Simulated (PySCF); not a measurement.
Gas-phase reaction: 5 SiH2 + SiF4 + 2 HF = 6 SiH2F

Energies from PySCF (xtb for GFN2), thermal terms from the rigid-rotor harmonic-oscillator model, ideal gas at 1 bar. † marks an energy on the PBE0/def2-TZVP geometry and frequencies; other levels use their own. MP2 freezes the core. Open shells (unrestricted): SiH2F (multiplicity 2); the rest are closed-shell singlets. GFN2 has no spin-polarisation term. SiH2F: computed as isolated molecules; such fragments, hydroxides, amides, oligomers or adducts are transient or little studied in the gas. MP2 isn't extrapolated to the basis-set limit; its ΔH°(298 K) is -332.5 kJ in def2-SVP and -348.8 kJ in def2-TZVPP. The harmonic model lacks anharmonicity and excited electronic states, which grow with temperature; levels with a mode under 35 cm⁻¹ are left out.

ΔH° and ΔS° at 298 K: GFN2-xTB -444 kJ, -163 J/K; HF/def2-TZVP† -503 kJ, -169 J/K; MP2/def2-TZVPP† -349 kJ, -169 J/K; PBE0/def2-SVP† -369 kJ, -169 J/K.

Problem. With the heat capacities included, give log10 K (1 bar) at 500, 1000, 1200, 1400, 2500 K from GFN2-xTB, HF/def2-TZVP†, MP2/def2-TZVPP†, PBE0/def2-SVP†.

Solution. 
```tsv
T (K)	GFN2-xTB	HF/def2-TZVP†	MP2/def2-TZVPP†	PBE0/def2-SVP†
500	37.8	43.5	27.4	29.6
1000	14.7	17.0	9.0	10.0
1200	10.9	12.6	5.9	6.8
1400	8.2	9.5	3.8	4.6
2500	1.3	1.6	-1.6	-1.2
```
